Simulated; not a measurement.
Reaction: C3H8O (methoxyethane, SMILES CCOC) → C3H8O (SMILES CC(C)O)
Each species at its own B3LYP-D3(BJ)/def2-TZVP minimum, one conformer.

Total energies in hartree. Open shells are spin-unrestricted; no spin-orbit coupling. Correlated methods leave the cores frozen. No relativity.

```csv
species,HF/cc-pVTZ,CCSD(T)/cc-pVTZ,HF/cc-pVQZ,CCSD(T)/cc-pVQZ,CCSD(T)/cc-pVDZ,CCSDT(Q)/cc-pVDZ
"1: C3H8O (methoxyethane, SMILES CCOC)",-193.17939,-194.02144,-193.19317,-194.08181,-193.80921,-193.81132
"2: C3H8O (propan-2-ol, SMILES CC(O)C)",-193.19479,-194.04098,-193.20884,-194.10209,-193.82752,-193.82962
```

**Question.** Work out the isomerisation energy (electronic) in kJ/mol: take Hartree-Fock from cc-pVQZ, extrapolate the CCSD(T) correlation energy as X^-3 (X = 3, 4), and add CCSDT(Q) - CCSD(T) in cc-pVDZ. 1 hartree = 2625.5 kJ/mol.

**Answer.** 
Species 1: correlation (64·(-0.88864) - 27·(-0.84205))/37 = -0.92264; step -0.00211; E1 = -193.19317 + (-0.92264) + (-0.00211) = -194.11792
Species 2: correlation (64·(-0.89325) - 27·(-0.84619))/37 = -0.92759; step -0.00210; E2 = -193.20884 + (-0.92759) + (-0.00210) = -194.13853
-1·E1 +1·E2 = -0.02061 hartree = -54.1 kJ/mol.
